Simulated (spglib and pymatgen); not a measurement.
NaIO₃ in Pnma

```cif
data_I4Na4O12
_chemical_formula_sum 'Na4 I4 O12'
_space_group_name_H-M_alt 'Pnma'
_space_group_IT_number 62
_space_group_name_Hall '-P 2ac 2n'
_cell_length_a 6.37266
_cell_length_b 8.00743
_cell_length_c 5.71285
_cell_angle_alpha 90.000
_cell_angle_beta 90.000
_cell_angle_gamma 90.000
loop_
_atom_site_label
_atom_site_type_symbol
_atom_site_symmetry_multiplicity
_atom_site_Wyckoff_symbol
_atom_site_fract_x
_atom_site_fract_y
_atom_site_fract_z
_atom_site_occupancy
Na1 Na 4 b 0.00000 0.00000 0.50000 1
I1 I 4 c 0.00898 0.25000 0.01130 1
O1 O 8 d 0.16482 0.08177 0.13639 1
O2 O 4 c 0.09439 0.25000 0.71005 1
```

Question: What layers does a cut along (011) meet, and what is the surface unit cell?

Answer: Surface mesh 6.373 Å × 9.836 Å, angle 90.0°, area 62.68 Å². The stacking repeats (up to a lateral shift) every 4.651 Å. Layers (atoms within 0.1 Å grouped), per mesh:

```tsv
layer	height (Å)	atoms	gap to next (Å)
1	0.00	I2	0.20
2	0.20	O2	0.83
3	1.03	O2	0.19
4	1.22	Na2	0.19
5	1.40	O2	0.83
6	2.23	O2	0.20
7	2.43	I2	0.86
8	3.29	O2	0.25
9	3.54	Na2	0.25
10	3.79	O2	0.86
```

Structure: Materials Project mp-22989, relaxed with DFT. Worked out with spglib and pymatgen to 0.01 Å.
